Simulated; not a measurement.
Relaxation of Al(Me)3(OH2) (multiplicity 1). Method: PBE0/def2-TZVP, unrestricted as run.

Input for the program:
```yaml
crystal:
  periodic: [false, false, false]
  atoms:
    - { symbol: Al, position_ang: [0.0884, -0.1342, -0.1048] }
    - { symbol: C, position_ang: [1.1143, 1.3902, -0.9363] }
    - { symbol: H, position_ang: [1.8218, 1.0322, -1.705] }
    - { symbol: H, position_ang: [1.7429, 1.921, -0.2728] }
    - { symbol: H, position_ang: [0.4896, 2.1326, -1.4257] }
    - { symbol: C, position_ang: [1.0605, -1.1049, 1.3206] }
    - { symbol: H, position_ang: [1.4213, -0.5332, 2.206] }
    - { symbol: H, position_ang: [1.9536, -1.6112, 0.8964] }
    - { symbol: H, position_ang: [0.4866, -1.9118, 1.7932] }
    - { symbol: C, position_ang: [-1.3307, -1.0238, -1.182] }
    - { symbol: H, position_ang: [-1.9681, -0.3657, -1.7347] }
    - { symbol: H, position_ang: [-2.0052, -1.6725, -0.537] }
    - { symbol: H, position_ang: [-0.8912, -1.7787, -1.8492] }
    - { symbol: O, position_ang: [-1.1039, 0.9771, 1.0613] }
    - { symbol: H, position_ang: [-2.0803, 0.9781, 0.9046] }
    - { symbol: H, position_ang: [-0.7995, 1.7047, 1.5654] }
basis:
  gaussian: { orbitals: def2-TZVP }
hamiltonian:
  xc: pbe0
magnetization:
  spin_polarized: true
  initial_magnetization: 0
relax:
  f_tol: 0.004
  max_steps: 150
  escape_saddle: false
```

Output:

```
[...]
these checks for a lower state are left out or cut short: starts, cluster_reference, orbital_swaps, neighbouring_geometries, increment
integrals: 0.16 GiB planned
1454 factors; their error is unknown
mean field: 1.84 GiB planned
mean field -11928.61899791 eV, -438.3686626647 hartree, gradient 1.2e-5 eV, S^2 0.000000; 0 other end points of the search recorded, 0 dependent functions left out
the calculation of the forces begins
reference -11928.61903528 eV, -438.3686640381 hartree; 25, 25 occupied and 202, 202 virtual orbitals, 1454 factors
relax step   7: F+E_penalty+E_count = -11928.61899791 eV  Δ(F+E_penalty+E_count) = -1.647e-3 eV  max|allowed force component| = 3.190e-2 eV/Å  Δτ_max = 0.0597 Å  (31 SCF iters, accepted)
these checks for a lower state are left out or cut short: starts, cluster_reference, orbital_swaps, neighbouring_geometries, increment
integrals: 0.16 GiB planned
1454 factors; their error is unknown
mean field: 1.84 GiB planned
mean field evaluation 64: about -11928.6169 eV, gradient 3.4e-3 eV
mean field -11928.61688404 eV, -438.3685849816 hartree, gradient 1.6e-5 eV, S^2 0.000000; 0 other end points of the search recorded, 0 dependent functions left out
the calculation of the forces begins
reference -11928.61692139 eV, -438.3685863540 hartree; 25, 25 occupied and 202, 202 virtual orbitals, 1454 factors
relax step   8: F+E_penalty+E_count = -11928.61688404 eV  Δ(F+E_penalty+E_count) = +2.114e-3 eV  max|allowed force component| = 4.324e-1 eV/Å  Δτ_max = 0.1109 Å  (30 SCF iters, rejected (line search))
these checks for a lower state are left out or cut short: starts, cluster_reference, orbital_swaps, neighbouring_geometries, increment
integrals: 0.16 GiB planned
1454 factors; their error is unknown
mean field: 1.84 GiB planned
mean field -11928.61942975 eV, -438.3686785347 hartree, gradient 1.1e-5 eV, S^2 0.000000; 0 other end points of the search recorded, 0 dependent functions left out
the calculation of the forces begins
reference -11928.61946713 eV, -438.3686799082 hartree; 25, 25 occupied and 202, 202 virtual orbitals, 1454 factors
relax step   9: F+E_penalty+E_count = -11928.61942975 eV  Δ(F+E_penalty+E_count) = -4.318e-4 eV  max|allowed force component| = 3.140e-2 eV/Å  Δτ_max = 0.0501 Å  (31 SCF iters, accepted)
these checks for a lower state are left out or cut short: starts, cluster_reference, orbital_swaps, neighbouring_geometries, increment
integrals: 0.16 GiB planned
1454 factors; their error is unknown
mean field: 1.84 GiB planned
mean field -11928.61976441 eV, -438.3686908331 hartree, gradient 1.1e-5 eV, S^2 0.000000; 0 other end points of the search recorded, 0 dependent functions left out
the calculation of the forces begins
reference -11928.61980177 eV, -438.3686922062 hartree; 25, 25 occupied and 202, 202 virtual orbitals, 1454 factors
relax step  10: F+E_penalty+E_count = -11928.61976441 eV  Δ(F+E_penalty+E_count) = -3.347e-4 eV  max|allowed force component| = 9.640e-2 eV/Å  Δτ_max = 0.0406 Å  (31 SCF iters, accepted)
these checks for a lower state are left out or cut short: starts, cluster_reference, orbital_swaps, neighbouring_geometries, increment
integrals: 0.16 GiB planned
1454 factors; their error is unknown
mean field: 1.84 GiB planned
mean field -11928.62003556 eV, -438.3687007979 hartree, gradient 9.9e-6 eV, S^2 0.000000; 0 other end points of the search recorded, 0 dependent functions left out
the calculation of the forces begins
reference -11928.62007291 eV, -438.3687021704 hartree; 25, 25 occupied and 202, 202 virtual orbitals, 1454 factors
relax step  11: F+E_penalty+E_count = -11928.62003556 eV  Δ(F+E_penalty+E_count) = -2.712e-4 eV  max|allowed force component| = 3.628e-2 eV/Å  Δτ_max = 0.0074 Å  (26 SCF iters, accepted)
these checks for a lower state are left out or cut short: starts, cluster_reference, orbital_swaps, neighbouring_geometries, increment
integrals: 0.16 GiB planned
1454 factors; their error is unknown
mean field: 1.84 GiB planned
mean field -11928.62018304 eV, -438.3687062174 hartree, gradient 1.1e-5 eV, S^2 0.000000; 0 other end points of the search recorded, 0 dependent functions left out
the calculation of the forces begins
reference -11928.62022037 eV, -438.3687075893 hartree; 25, 25 occupied and 202, 202 virtual orbitals, 1454 factors
relax step  12: F+E_penalty+E_count = -11928.62018304 eV  Δ(F+E_penalty+E_count) = -1.475e-4 eV  max|allowed force component| = 2.171e-3 eV/Å  Δτ_max = 0.0182 Å  (31 SCF iters, accepted)
these checks for a lower state are left out or cut short: starts, cluster_reference, orbital_swaps, neighbouring_geometries, increment
integrals: 0.16 GiB planned
1454 factors; their error is unknown
mean field: 1.84 GiB planned
mean field evaluation 96: about -11928.6200 eV, gradient 3.0e-1 eV
mean field -11928.62026597 eV, -438.3687092653 hartree, gradient 1.1e-5 eV, S^2 0.000000; 0 other end points of the search recorded, 0 dependent functions left out
the calculation of the forces begins
reference -11928.62030328 eV, -438.3687106362 hartree; 25, 25 occupied and 202, 202 virtual orbitals, 1454 factors
relax step  13: F+E_penalty+E_count = -11928.62026597 eV  Δ(F+E_penalty+E_count) = -8.294e-5 eV  max|allowed force component| = 2.910e-2 eV/Å  Δτ_max = 0.0339 Å  (30 SCF iters, accepted)
these checks for a lower state are left out or cut short: starts, cluster_reference, orbital_swaps, neighbouring_geometries, increment
integrals: 0.16 GiB planned
1454 factors; their error is unknown
mean field: 1.84 GiB planned
mean field -11928.62029473 eV, -438.3687103219 hartree, gradient 1.1e-5 eV, S^2 0.000000; 0 other end points of the search recorded, 0 dependent functions left out
the calculation of the forces begins
reference -11928.62033202 eV, -438.3687116923 hartree; 25, 25 occupied and 202, 202 virtual orbitals, 1454 factors
relax step  14: F+E_penalty+E_count = -11928.62029473 eV  Δ(F+E_penalty+E_count) = -2.875e-5 eV  max|allowed force component| = 1.501e-2 eV/Å  Δτ_max = 0.0106 Å  (31 SCF iters, accepted)
these checks for a lower state are left out or cut short: starts, cluster_reference, orbital_swaps, neighbouring_geometries, increment
integrals: 0.16 GiB planned
1454 factors; their error is unknown
mean field: 1.84 GiB planned
mean field -11928.62031076 eV, -438.3687109112 hartree, gradient 1.5e-5 eV, S^2 0.000000; 0 other end points of the search recorded, 0 dependent functions left out
the calculation of the forces begins
reference -11928.62034805 eV, -438.3687122816 hartree; 25, 25 occupied and 202, 202 virtual orbitals, 1454 factors
relax step  15: F+E_penalty+E_count = -11928.62031076 eV  Δ(F+E_penalty+E_count) = -1.604e-5 eV  max|allowed force component| = 2.675e-3 eV/Å  Δτ_max = 0.0019 Å  (25 SCF iters, accepted)
integrals: 0.16 GiB planned
1454 factors; their error is unknown
mean field: 1.84 GiB planned
mean field evaluation 128: about -11928.6203 eV, gradient 3.5e-4 eV
mean field -11928.62031076 eV, -438.3687109112 hartree, gradient 1.6e-5 eV, S^2 0.000000; 1 other end points of the search recorded, 0 dependent functions left out
the calculation of the forces begins
reference -11928.62034805 eV, -438.3687122816 hartree; 25, 25 occupied and 202, 202 virtual orbitals, 1454 factors
Total energy: -11928.62034805 eV, -438.3687122816 hartree
Atom 0 at     0.131240    -0.126538    -0.030827 Å, force    -0.000343     0.000295     0.002675 eV/Å
Atom 1 at     1.079908     1.406148    -0.853231 Å, force     0.000899    -0.001466    -0.000361 eV/Å
Atom 2 at     1.852617     1.052575    -1.545609 Å, force    -0.000382     0.000267     0.000060 eV/Å
Atom 3 at     1.603215     2.030885    -0.119019 Å, force    -0.000191     0.000014     0.000312 eV/Å
Atom 4 at     0.426390     2.062343    -1.440316 Å, force    -0.000268     0.000225    -0.000095 eV/Å
Atom 5 at     1.108549    -1.216424     1.285526 Å, force     0.000087     0.000973    -0.000120 eV/Å
Atom 6 at     1.673422    -0.605262     1.997400 Å, force     0.000432    -0.000248     0.000049 eV/Å
Atom 7 at     1.834680    -1.873125     0.792619 Å, force    -0.000106    -0.000082    -0.000479 eV/Å
Atom 8 at     0.445140    -1.865250     1.867086 Å, force    -0.000317     0.000150    -0.000145 eV/Å
Atom 9 at    -1.293390    -1.006598    -1.089580 Å, force     0.000750    -0.000429    -0.001361 eV/Å
Atom 10 at    -1.902225    -0.305810    -1.673160 Å, force    -0.000512     0.000044    -0.000403 eV/Å
Atom 11 at    -1.976144    -1.606255    -0.475219 Å, force    -0.000002     0.000017     0.000594 eV/Å
Atom 12 at    -0.857822    -1.703641    -1.814772 Å, force    -0.000239     0.000549     0.000299 eV/Å
Atom 13 at    -1.125688     0.993367     1.158189 Å, force     0.000240    -0.000154    -0.002539 eV/Å
Atom 14 at    -2.043823     0.830666     0.914609 Å, force     0.000764     0.000397     0.000812 eV/Å
Atom 15 at    -0.955967     1.932819     1.026304 Å, force    -0.000811    -0.000551     0.000703 eV/Å
Dipole moment:    -0.582129     0.551753     0.223695 e Å
```

Vibrations at the relaxed geometry, end of the output:

```
Atom 9 at    -1.293390    -1.006598    -1.089580 Å, force     0.000753    -0.000461    -0.001538 eV/Å
Atom 10 at    -1.902225    -0.305810    -1.673160 Å, force    -0.000465     0.000158    -0.000250 eV/Å
Atom 11 at    -1.976144    -1.606255    -0.475219 Å, force    -0.000022    -0.000042     0.000530 eV/Å
Atom 12 at    -0.857822    -1.703641    -1.814772 Å, force    -0.000238     0.000521     0.000369 eV/Å
Atom 13 at    -1.125688     0.993367     1.158189 Å, force     0.000325    -0.000203    -0.002653 eV/Å
Atom 14 at    -2.043823     0.830666     0.914609 Å, force     0.000748     0.000380     0.000862 eV/Å
Atom 15 at    -0.955967     1.932819     1.026304 Å, force    -0.000821    -0.000507     0.000745 eV/Å
Dipole moment:    -0.582132     0.551758     0.223697 e Å
Vibrations: 86.04 96.25 109.94 110.66 133.03 142.61 168.47 174.95 177.38 330.23 433.95 486.57 518.59 562.08 585.35 602.75 636.83 666.35 708.50 742.66 752.21 1216.10 1216.21 1219.24 1441.55 1441.94 1443.73 1452.76 1454.61 1455.28 1622.12 3014.19 3015.24 3024.70 3086.82 3087.48 3091.18 3092.34 3097.85 3105.12 3807.12 3904.62 cm⁻¹, zero-point energy 3.565512 eV
```

Outcome: the intended bonds are there, in a shape that is four-coordinate with largest angles of 118° and 118°; minimum. No other multiplicity that converged ends lower. <S²> = 0.00. Bonds are judged by distance (1.2 times the sum of covalent radii, 1.32 for bridging hydrogen, 1.5 where pieces are held stiffly; atoms across a flat four-ring of two O, N, S or halogen bridges, and doubly bridged s-block atoms, are not joined).
